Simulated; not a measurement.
Input (PBE0/def2-TZVPD):

Input for the program:
```yaml
crystal:
  periodic: [false, false, false]
  atoms:
    - {symbol: C, position_ang: [-1.15878554, -0.23099395, -0.04654759]}
    - {symbol: Si, position_ang: [0.47520641, 0.09472832, 0.01908870]}
    - {symbol: H, position_ang: [-2.20799381, -0.44014462, -0.08869354]}
    - {symbol: H, position_ang: [1.49426260, -0.96659357, 0.10401088]}
    - {symbol: H, position_ang: [1.01355473, 1.46650544, -0.00327365]}
basis:
  gaussian:
    orbitals: def2-TZVPD
hamiltonian:
  xc: {name: PBE0}
total_charge: -1
magnetization: {spin_polarized: true, initial_magnetization: 2}
```

Output:

```
WARN dft: RAYON_NUM_THREADS=1 ignored (pool sized by the plan → 1); use --threads N
Functional definition: PBE0
integrals: 0.02 GiB planned
623 factors; their error is unknown
mean field: 0.34 GiB planned
mean field evaluation 1: about -8953.9251 eV, gradient 1.4e1 eV
mean field evaluation 2: about -8952.7717 eV, gradient 1.9e1 eV
mean field evaluation 4: about -8954.9413 eV, gradient 5.1e-1 eV
mean field evaluation 8: about -8954.9477 eV, gradient 1.8e-1 eV
mean field evaluation 16: about -8954.9479 eV, gradient 1.5e-5 eV
mean field -8954.94791460 eV, -329.0882659800 hartree, gradient 1.5e-5 eV, S^2 2.014415; 2 other end points of the search recorded, 0 dependent functions left out
reference -8954.94794679 eV, -329.0882671626 hartree; 13, 11 occupied and 94, 96 virtual orbitals, 623 factors
Total energy: -8954.94794679 eV, -329.0882671626 hartree
```
